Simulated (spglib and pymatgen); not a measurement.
```xyz
10
Lattice="1.5800 -7.3722 0.0000 1.5800 7.3722 0.0000 0.0000 0.0000 5.0229" Properties=species:S:1:pos:R:3 pbc="T T T"
Li     1.5800     0.4633     4.9507
Li     1.5800    -0.4633     2.4392
Fe     1.5800    -4.8922     2.5952
Fe     1.5800     4.8922     0.0838
F      1.5800    -3.3795     1.2202
F      1.5800     3.3795     3.7317
F      1.5800    -6.4725     3.8623
F      1.5800     6.4725     1.3508
F      1.5800    -1.4321     4.1022
F      1.5800     1.4321     1.5908
```

**Question.** Reduce this cell to its standard setting and name the space group.

**Answer.** Orthorhombic, point group mm2, Pearson symbol oS20; the primitive cell holds 10 atoms. Sites, in one of the equivalent choices of origin:

Space group Cmc2₁ (No. 36); a = 3.160 Å, b = 14.744 Å, c = 5.023 Å, α = β = γ = 90.00°

```
atom  site  symmetry       x       y       z
----  ----  --------  ------  ------  ------
Li      4a       m..  0.0000  0.4686  0.4856
Fe      4a       m..  0.0000  0.1682  0.5167
F       4a       m..  0.0000  0.2708  0.2429
F       4a       m..  0.0000  0.0610  0.7689
F       4a       m..  0.0000  0.5971  0.3167
```

Structure: Materials Project mp-777522, relaxed with DFT. Worked out with spglib and pymatgen to 0.01 Å.
